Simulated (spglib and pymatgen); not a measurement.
Space group Cmcm (No. 63); a = 4.3430 Å, b = 10.4922 Å, c = 8.3273 Å, α = β = γ = 90.00°

```
atom  site  symmetry       x       y       z
----  ----  --------  ------  ------  ------
La      4c       m2m  0.0000  0.5606  0.2500
Mg      8f       m..  0.0000  0.1538  0.5541
Pd      4c       m2m  0.0000  0.2775  0.2500
```

In the conventional cell, repeated periodically, the La atom at (0.0000, 0.5606, 0.2500) of the first cell is replaced by Sc; no atom relaxes.

Question: What space group results, and how do the sites split?

Answer: Orthorhombic, point group mm2 (order 4, from 8), Pearson symbol oP16. Sites in one of the equivalent settings:

Space group Pmm2 (No. 25); a = 4.343 Å, b = 8.327 Å, c = 10.492 Å, α = β = γ = 90.00°

```json
[
 {"atom": "La", "site": "1d", "symmetry": "mm2", "x": "0.5000", "y": "0.5000", "z": "0.9394"},
 {"atom": "La", "site": "1a", "symmetry": "mm2", "x": "0.0000", "y": "0.0000", "z": "0.5606"},
 {"atom": "Mg", "site": "2h", "symmetry": "m..", "x": "0.5000", "y": "0.3041", "z": "0.6538"},
 {"atom": "Mg", "site": "2g", "symmetry": "m..", "x": "0.0000", "y": "0.1959", "z": "0.8462"},
 {"atom": "Pd", "site": "1b", "symmetry": "mm2", "x": "0.0000", "y": "0.5000", "z": "0.7225"},
 {"atom": "Pd", "site": "1c", "symmetry": "mm2", "x": "0.5000", "y": "0.0000", "z": "0.7775"},
 {"atom": "Sc", "site": "1b", "symmetry": "mm2", "x": "0.0000", "y": "0.5000", "z": "0.4394"},
 {"atom": "La", "site": "1c", "symmetry": "mm2", "x": "0.5000", "y": "0.0000", "z": "0.0606"},
 {"atom": "Mg", "site": "2g", "symmetry": "m..", "x": "0.0000", "y": "0.3041", "z": "0.1537"},
 {"atom": "Mg", "site": "2h", "symmetry": "m..", "x": "0.5000", "y": "0.1959", "z": "0.3462"},
 {"atom": "Pd", "site": "1d", "symmetry": "mm2", "x": "0.5000", "y": "0.5000", "z": "0.2225"},
 {"atom": "Pd", "site": "1a", "symmetry": "mm2", "x": "0.0000", "y": "0.0000", "z": "0.2775"}
]
```

Structure: Materials Project mp-12996, relaxed with DFT. Worked out with spglib and pymatgen to 0.01 Å.
